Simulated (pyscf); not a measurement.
Optimised with ωB97X-D3(BJ)/def2-SVP in PySCF.

Task: Estimate the classical barrier height and the reaction energy of H₃C–O–CH=O + H• → CH₃• + O=CH–OH at ωB97X-D3(BJ)/def2-TZVP. The step runs on the doublet surface, breaks C–O and forms H–O; take the separated reactants as zero.

Result: ΔE‡ = 41.7 kcal/mol, ΔE = -20.3 kcal/mol. ωB97M-D3(BJ)/def2-TZVP gives 39.1 kcal/mol and -21.9 kcal/mol. Zero-point energy shifts the barrier by -0.6 kcal/mol. It is a substitution at O, with an imaginary mode of 2182i cm⁻¹. The same reactants have a lower exit, to CH₄ + •O–CH=O (barrier +26.1 kcal/mol at ωB97M-D3(BJ), against +39.1 kcal/mol here). H₃C–O–CH=O lies 17.0 kcal/mol over its isomer H₃C–C(=O)–OH, and others may lie lower still (electronic energy, ωB97M-D3(BJ)). One saddle was located; it need not be the lowest between these sides. The angle at the attacked O is 148°.
